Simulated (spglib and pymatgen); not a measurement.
```cif
data_Al4Ge4Tb4
_chemical_formula_sum 'Tb4 Al4 Ge4'
_space_group_name_H-M_alt 'Cmcm'
_space_group_IT_number 63
_space_group_name_Hall '-C 2c 2'
_cell_length_a 4.03825
_cell_length_b 10.48529
_cell_length_c 5.75486
_cell_angle_alpha 90.000
_cell_angle_beta 90.000
_cell_angle_gamma 90.000
loop_
_space_group_symop_operation_xyz
  'x, y, z'
  '-x, -y, -z'
  '-x, -y, z+1/2'
  'x, y, -z+1/2'
  'x, -y, -z'
  '-x, y, z'
  '-x, y, -z+1/2'
  'x, -y, z+1/2'
  'x+1/2, y+1/2, z'
  '-x+1/2, -y+1/2, -z'
  '-x+1/2, -y+1/2, z+1/2'
  'x+1/2, y+1/2, -z+1/2'
  'x+1/2, -y+1/2, -z'
  '-x+1/2, y+1/2, z'
  '-x+1/2, y+1/2, -z+1/2'
  'x+1/2, -y+1/2, z+1/2'
loop_
_atom_site_label
_atom_site_type_symbol
_atom_site_symmetry_multiplicity
_atom_site_Wyckoff_symbol
_atom_site_fract_x
_atom_site_fract_y
_atom_site_fract_z
_atom_site_occupancy
Tb1 Tb 4 c 0.00000 0.68969 0.25000 1
Al1 Al 4 a 0.00000 0.00000 0.00000 1
Ge1 Ge 4 c 0.00000 0.39484 0.25000 1
```

Task: How many optical modes are there at Γ, of which symmetry, and which show in IR and Raman spectra?

Result: Point group mmm, 6 atoms in the primitive cell, 18 modes. Γ = 2Ag + 2B1g + 2B3g + Au + 4B1u + 4B2u + 3B3u. Acoustic: B1u + B2u + B3u. IR active: 3B1u + 3B2u + 2B3u. Raman active: 2Ag + 2B1g + 2B3g. Silent: Au. (Labels as in phonopy's character tables, standard setting.)

Coordinates from mp-1206233 of the Materials Project (computed, not measured). Analysis: spglib and pymatgen, 0.01 Å.
